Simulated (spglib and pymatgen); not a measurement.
Cs5FeO4 in P2₁/c

Space group P2₁/c (No. 14); a = 11.3810 Å, b = 12.7925 Å, c = 7.3185 Å, α = γ = 90.00°, β = 99.05°

```
atom  site  symmetry       x       y       z
----  ----  --------  ------  ------  ------
Cs      4e         1  0.7661  0.2970  0.0101
Cs      4e         1  0.1496  0.3243  0.3353
Cs      4e         1  0.3667  0.4295  0.0490
Cs      4e         1  0.0081  0.5756  0.2592
Cs      4e         1  0.4950  0.1363  0.0740
Fe      4e         1  0.2538  0.9680  0.1125
O       4e         1  0.2403  0.1114  0.1844
O       4e         1  0.1120  0.8935  0.1445
O       4e         1  0.6106  0.4058  0.2445
O       4e         1  0.7280  0.0328  0.1422
```

Generate every atomic position in the conventional cell.

40 atoms, in fractional coordinates:

```json
[
 {"atom": "Cs", "x": "0.2339", "y": "0.7030", "z": "0.9899"},
 {"atom": "Cs", "x": "0.2339", "y": "0.7970", "z": "0.4899"},
 {"atom": "Cs", "x": "0.7661", "y": "0.2030", "z": "0.5101"},
 {"atom": "Cs", "x": "0.7661", "y": "0.2970", "z": "0.0101"},
 {"atom": "Cs", "x": "0.1496", "y": "0.1757", "z": "0.8353"},
 {"atom": "Cs", "x": "0.1496", "y": "0.3243", "z": "0.3353"},
 {"atom": "Cs", "x": "0.8504", "y": "0.6757", "z": "0.6647"},
 {"atom": "Cs", "x": "0.8504", "y": "0.8243", "z": "0.1647"},
 {"atom": "Cs", "x": "0.3667", "y": "0.0705", "z": "0.5490"},
 {"atom": "Cs", "x": "0.3667", "y": "0.4295", "z": "0.0490"},
 {"atom": "Cs", "x": "0.6333", "y": "0.5705", "z": "0.9510"},
 {"atom": "Cs", "x": "0.6333", "y": "0.9295", "z": "0.4510"},
 {"atom": "Cs", "x": "0.0081", "y": "0.5756", "z": "0.2592"},
 {"atom": "Cs", "x": "0.0081", "y": "0.9244", "z": "0.7592"},
 {"atom": "Cs", "x": "0.9919", "y": "0.0756", "z": "0.2408"},
 {"atom": "Cs", "x": "0.9919", "y": "0.4244", "z": "0.7408"},
 {"atom": "Cs", "x": "0.4950", "y": "0.1363", "z": "0.0740"},
 {"atom": "Cs", "x": "0.4950", "y": "0.3637", "z": "0.5740"},
 {"atom": "Cs", "x": "0.5050", "y": "0.6363", "z": "0.4260"},
 {"atom": "Cs", "x": "0.5050", "y": "0.8637", "z": "0.9260"},
 {"atom": "Fe", "x": "0.2538", "y": "0.5320", "z": "0.6125"},
 {"atom": "Fe", "x": "0.2538", "y": "0.9680", "z": "0.1125"},
 {"atom": "Fe", "x": "0.7462", "y": "0.0320", "z": "0.8875"},
 {"atom": "Fe", "x": "0.7462", "y": "0.4680", "z": "0.3875"},
 {"atom": "O", "x": "0.2403", "y": "0.1114", "z": "0.1844"},
 {"atom": "O", "x": "0.2403", "y": "0.3886", "z": "0.6844"},
 {"atom": "O", "x": "0.7597", "y": "0.6114", "z": "0.3156"},
 {"atom": "O", "x": "0.7597", "y": "0.8886", "z": "0.8156"},
 {"atom": "O", "x": "0.1120", "y": "0.6065", "z": "0.6445"},
 {"atom": "O", "x": "0.1120", "y": "0.8935", "z": "0.1445"},
 {"atom": "O", "x": "0.8880", "y": "0.1065", "z": "0.8555"},
 {"atom": "O", "x": "0.8880", "y": "0.3935", "z": "0.3555"},
 {"atom": "O", "x": "0.3894", "y": "0.5942", "z": "0.7555"},
 {"atom": "O", "x": "0.3894", "y": "0.9058", "z": "0.2555"},
 {"atom": "O", "x": "0.6106", "y": "0.0942", "z": "0.7445"},
 {"atom": "O", "x": "0.6106", "y": "0.4058", "z": "0.2445"},
 {"atom": "O", "x": "0.2720", "y": "0.5328", "z": "0.3578"},
 {"atom": "O", "x": "0.2720", "y": "0.9672", "z": "0.8578"},
 {"atom": "O", "x": "0.7280", "y": "0.0328", "z": "0.1422"},
 {"atom": "O", "x": "0.7280", "y": "0.4672", "z": "0.6422"}
]
```

Coordinates from mp-562735 of the Materials Project (computed, not measured). Worked out with spglib and pymatgen to 0.01 Å.
